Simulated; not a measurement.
A set of cells, compared by their density of states at the Fermi level.

Cell A: a slab of Pd (fcc, Fm-3m) cut along (111), 4 atoms, hexagonal cell of 2.79 Å (6.7 Å²), symmetry P-3m1 within 0.02 Å, 6.8 Å thick under 16 Å of vacuum, in-plane vectors held at the crystal's; planes from bottom to top: Pd × 4; all atoms within 0.5 Å of the crystal's sites, in a cell too small to show a reconstruction; spin state with PBE: run without spin, k-point mesh 19×19×1.
```
Pd
1.0
    2.78991     0.00000     0.00000
    1.39496     2.41613     0.00000
    0.00000     0.00000    22.83386
Pd
4
Cartesian
  1.39496   0.80538   8.00754
  2.78991   1.61076  10.28696
  1.39496   2.41613  12.54689
  1.39496   0.80538  14.82632
```

Cell B: a slab of Pd (fcc, Fm-3m) cut along (111), 9 atoms, hexagonal cell of 2.79 Å (6.7 Å²), symmetry P-3m1 within 0.02 Å, 18.2 Å thick under 16 Å of vacuum, in-plane vectors held at the crystal's; planes from bottom to top: Pd × 9; all atoms within 0.5 Å of the crystal's sites, in a cell too small to show a reconstruction; spin state with PBE: run without spin, k-point mesh 19×19×1.
```yaml
crystal:
  lattice:
    - [2.78991, 0.00000, 0.00000]
    - [1.39496, 2.41613, 0.00000]
    - [0.00000, 0.00000, 34.22362]
  atoms:
    - { symbol: Pd, position: [0.33333, 0.33333, 0.23395] }
    - { symbol: Pd, position: [0.66667, 0.66667, 0.30059] }
    - { symbol: Pd, position: [0.00000, 0.00000, 0.36690] }
    - { symbol: Pd, position: [0.33333, 0.33333, 0.43344] }
    - { symbol: Pd, position: [0.66667, 0.66667, 0.50000] }
    - { symbol: Pd, position: [0.00000, 0.00000, 0.56656] }
    - { symbol: Pd, position: [0.33333, 0.33333, 0.63310] }
    - { symbol: Pd, position: [0.66667, 0.66667, 0.69941] }
    - { symbol: Pd, position: [0.00000, 0.00000, 0.76605] }
```

Plane-wave PAW calculations with the program, its PAW set soft_1, cutoff 420 eV, 500 eV for r2SCAN. The structures are at rest with PBE, within the held lattices; other levels are single points on them. Neutral cells; Fermi-Dirac smearing of at most 0.10 eV in the solids, energies taken to zero width. The lattices are those relaxed with PBE, so at other levels the solids can be strained, which adds to the spread. Cells are local rest points, mostly with their start's symmetry. No correction for cell size. Spin-orbit coupling is left out. A dispersion term ran beside these levels; it doesn't touch the electrons. Both spins, broadened by a Gaussian of 0.2 eV on the run's mesh.

Problem. Predict the density of states at the Fermi level (states/eV per atom) of each cell with PBE.

Solution. 
```tsv
system	PBE
A	2.1
B	2.0
```

With PBE the value of A exceeds that of B by 0.1 states/eV per atom.

Problem. How do the other levels compare?

Solution. 
```
cell  r2SCAN
----  ------
A        2.0
B        1.9
```

With r2SCAN the value of A exceeds that of B by 0.1 states/eV per atom.
